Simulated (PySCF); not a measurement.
Gas-phase reaction: GeH₃F ⇌ GeH₃ + F

Computed with PySCF (xtb for GFN2) and rigid-rotor harmonic-oscillator thermochemistry at 1 bar. † marks an energy on the PBE0/def2-TZVP geometry and frequencies; other levels use their own. 6-31G* has spherical d functions here. Open shells (unrestricted): GeH₃ (multiplicity 2), F (multiplicity 2); the rest are closed-shell singlets. GFN2 has no spin-polarisation term. Spin-orbit splitting is ignored; it lowers the true energy and changes the entropy of F. Ge: all electrons, no relativistic terms. GeH₃: computed as isolated molecules; such fragments, hydroxides, amides, oligomers or adducts are transient or little studied in the gas.

HF/def2-TZVP† gives ΔH°(298 K) = 370 kJ.

Task: What do PBE0/def2-SVP†, HF/6-31G*, GFN2-xTB give?

Result: PBE0/def2-SVP†: 507 kJ; HF/6-31G*: 354 kJ; GFN2-xTB: 550 kJ. For scale, ΔH°(298 K) is 370 kJ at this level, 526 kJ at ωB97M-V/def2-TZVP†, and runs from 354 to 615 kJ over the 20 levels computed.
